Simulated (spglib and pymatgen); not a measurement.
# Y3(Co2Sn)4: a form to analyse

Y3(Co2Sn)4: hexagonal, a = 8.9247 Å, b = 8.9247 Å, c = 7.4484 Å, α = 90.00°, β = 90.00°, γ = 120.00°.

### Question
Compute d for (1 -2 2) and (3 -2 1) and their interplanar angle.

### Answer
d(1 -2 2) = 2.859 Å, d(3 -2 1) = 2.720 Å, angle between normals 47.9°; both lie in the zone [254].

### Question
Give the spacings of the planes (2 -1 -1) and (-1 0 1) and the angle between them.

### Answer
d(2 -1 -1) = 3.828 Å, d(-1 0 1) = 5.363 Å, angle between normals 152.3°; both lie in the zone [-1 -1 -1].

### Question
Give the spacings of the planes (3 -1 0) and (232) and the angle between them.

### Answer
d(3 -1 0) = 2.921 Å, d(232) = 1.601 Å, angle between normals 59.4°; both lie in the zone [-2 -6 11].

The structure is the DFT-relaxed one (GGA, GGA+U or r2SCAN) of Materials Project entry mp-22379. (spglib and pymatgen; tolerance 0.01 Å.)
